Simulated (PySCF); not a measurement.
Gas-phase reaction: 3 InF + 6 H ⇌ InF₃ + 2 InH₃

Method: PySCF energies plus ideal-gas RRHO corrections (1 bar). † marks an energy on the PBE0/def2-TZVP geometry and frequencies. Open shells (unrestricted): H (multiplicity 2); the rest are closed-shell singlets. In: scalar-relativistic def2 core potential, no spin-orbit coupling. InH₃: computed as isolated molecules; such fragments, hydroxides, amides, oligomers or adducts are transient or little studied in the gas.

BLYP/def2-TZVP† gives ΔH°(298 K) = -886 kJ.

**Question.** What do ωB97X-V/def2-TZVP†, PBE0/def2-SVP†, HF/def2-TZVP† give?

**Answer.** ωB97X-V/def2-TZVP†: -1033 kJ; PBE0/def2-SVP†: -945 kJ; HF/def2-TZVP†: -722 kJ. For scale, ΔH°(298 K) is -886 kJ at this level, -1019 kJ at ωB97M-V/def2-TZVP†, and runs from -1113 to -722 kJ over the 18 levels computed.
